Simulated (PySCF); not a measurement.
Gas-phase reaction: 3 TiCl₄ + O₃ ⇌ 3 TiOCl₂ + 6 Cl

Computed with PySCF and rigid-rotor harmonic-oscillator thermochemistry at 1 bar. Table values come from the NASA 1993 polynomials. After a fit of one offset per element over all species, the range-separated, M06-2X, PBE0/def2-QZVP and CCSD(T)/def2-TZVPP enthalpies, where run, lie to one side of the table for O₃ (+19 kJ/mol), TiOCl₂ (-50 kJ/mol): a fault of the table's entry, another state or a shared error of the levels is possible; this was not checked at source. S°(298 K) at PBE0/def2-TZVP differs from the NASA 1993 table for TiOCl₂ (+10 J/mol/K); whether the harmonic model or the table's entry is off was not settled. † marks an energy on the PBE0/def2-TZVP geometry and frequencies; other levels use their own. MP2 and CCSD(T) freeze the core. Open shells (unrestricted): Cl (multiplicity 2, electronic degeneracy 6); the rest are closed-shell singlets. Spin-orbit splitting is ignored; it lowers the true energy and changes the entropy of Cl. For this reaction the table lies outside the span of B3LYP, M06-2X, MP2, PBE0, r2SCAN, ωB97M-V, ωB97X-V in their largest bases here; which side is off was not settled. MP2 isn't extrapolated to the basis-set limit; its ΔH°(298 K) is 823.3 kJ in def2-SVP and 991.5 kJ in def2-TZVPP. CCSD(T) isn't extrapolated to the basis-set limit. The harmonic model lacks anharmonicity and excited electronic states, which grow with temperature; levels with a mode under 35 cm⁻¹ are left out. Strong static correlation: O₃. Soft modes under 120 cm⁻¹ make the harmonic entropy rough for TiCl₄, TiOCl₂. The table's entry may be an old estimate for TiOCl₂ (not checked at source). Warning, large T1 diagnostic: O₃, TiCl₄, TiOCl₂ (CCSD(T)/def2-SVP†). Warning, point group unlike the PBE0 one: TiOCl₂ (PBE/def2-SVP).

log10 K (1 bar standard state):

```json
[
 {"T (K)": "500", "table": "-95.3", "BLYP/def2-TZVP†": "-78.2", "CCSD(T)/def2-SVP†": "-55.3", "MP2/def2-TZVPP†": "-66.7", "PBE/def2-SVP": "-93.4"},
 {"T (K)": "600", "table": "-73.7", "BLYP/def2-TZVP†": "-59.0", "CCSD(T)/def2-SVP†": "-39.9", "MP2/def2-TZVPP†": "-49.4", "PBE/def2-SVP": "-71.7"},
 {"T (K)": "800", "table": "-46.6", "BLYP/def2-TZVP†": "-35.0", "CCSD(T)/def2-SVP†": "-20.7", "MP2/def2-TZVPP†": "-27.8", "PBE/def2-SVP": "-44.6"},
 {"T (K)": "1200", "table": "-19.5", "BLYP/def2-TZVP†": "-11.0", "CCSD(T)/def2-SVP†": "-1.5", "MP2/def2-TZVPP†": "-6.3", "PBE/def2-SVP": "-17.5"},
 {"T (K)": "2000", "table": "2.2", "BLYP/def2-TZVP†": "8.0", "CCSD(T)/def2-SVP†": "13.8", "MP2/def2-TZVPP†": "10.9", "PBE/def2-SVP": "4.1"}
]
```
Ten kJ in ΔG° is worth 1.04 decades in K at 500 K and 0.26 at 2000 K.
